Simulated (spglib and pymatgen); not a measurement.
NdMgNi$_{4}$: cubic, a = 7.0258 Å, b = 7.0258 Å, c = 7.0258 Å, α = 90.00°, β = 90.00°, γ = 90.00°.

### Question
Give the spacings of the planes (1 1 -1) and (0 2 -1) and the angle between them.

### Answer
d(1 1 -1) = 4.056 Å, d(0 2 -1) = 3.142 Å, angle between normals 39.2°; both lie in the zone [112].

### Question
Compute d for (3 -2 0) and (011) and their interplanar angle.

### Answer
d(3 -2 0) = 1.949 Å, d(011) = 4.968 Å, angle between normals 113.1°; both lie in the zone [-2 -3 3].

### Question
Compute d for (1 -1 2) and (010) and their interplanar angle.

### Answer
d(1 -1 2) = 2.868 Å, d(010) = 7.026 Å, angle between normals 114.1°; both lie in the zone [-2 0 1].

Coordinates from mp-11194 of the Materials Project (computed, not measured). Worked out with spglib and pymatgen to 0.01 Å.
